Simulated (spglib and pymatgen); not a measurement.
Space group Pm-3m (No. 221); a = 4.1788 Å, b = 4.1788 Å, c = 4.1788 Å, α = 90.00°, β = 90.00°, γ = 90.00°

```json
[
 {"atom": "Ba", "site": "1a", "symmetry": "m-3m", "x": "0.0000", "y": "0.0000", "z": "0.0000"},
 {"atom": "Hg", "site": "1b", "symmetry": "m-3m", "x": "0.5000", "y": "0.5000", "z": "0.5000"}
]
```

Question: What layers does a cut along (110) meet, and what is the surface unit cell?

Answer: Surface mesh 4.179 Å × 5.910 Å, angle 90.0°, area 24.70 Å². The stacking repeats (up to a lateral shift) every 2.955 Å. Layers (atoms within 0.1 Å grouped), per mesh:

```tsv
layer	height (Å)	atoms	gap to next (Å)
1	0.00	Ba Hg	2.95
```

The structure is the DFT-relaxed one (GGA, GGA+U or r2SCAN) of Materials Project entry mp-2197. Worked out with spglib and pymatgen to 0.01 Å.
